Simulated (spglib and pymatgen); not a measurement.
Simulated powder pattern, Cu Kα1, λ = 1.54056 Å (kinematic, ideal powder, no thermal factors, no anomalous dispersion; the 14 strongest lines at most, above 1 %, up to 2θ = 90°):

| 2θ (°) | I/Imax (%) |
|---|---|
| 15.30 | 31 |
| 24.21 | 39 |
| 24.66 | 43 |
| 24.70 | 29 |
| 25.08 | 56 |
| 25.28 | 79 |
| 25.51 | 50 |
| 26.28 | 100 |
| 26.41 | 62 |
| 27.98 | 50 |
| 31.96 | 79 |
| 32.29 | 28 |
| 37.53 | 36 |
| 49.46 | 28 |

### Question
Pick the candidate that matches the pattern.
A. Cs2Te3As, P2₁/c (No. 14), a = 10.9518 Å, b = 9.5884 Å, c = 11.5884 Å, α = γ = 90.00°, β = 119.01°
B. Cs(TeO3)2, Fd-3m, origin choice 1 (No. 227), a = b = c = 10.4277 Å, α = β = γ = 90.00°
C. Cs(TeO3)2, R-3m, hexagonal axes (No. 166), a = b = 7.3021 Å, c = 18.3459 Å, α = β = 90.00°, γ = 120.00°
D. CsAsO3, Pbcm (No. 57), a = 6.0564 Å, b = 11.7797 Å, c = 5.3319 Å, α = β = γ = 90.00°

### Answer
A, Cs2Te3As, P2₁/c (No. 14), a = 10.9518 Å, b = 9.5884 Å, c = 11.5884 Å, α = γ = 90.00°, β = 119.01°

Other candidates: Cs(TeO3)2, DFT-relaxed, Materials Project mp-1189034; Cs(TeO3)2, DFT-relaxed, Materials Project mp-561786; CsAsO3, DFT-relaxed, Materials Project mp-776093.

Coordinates from mp-574138 of the Materials Project (computed, not measured). By spglib and pymatgen, symprec 0.01 Å.
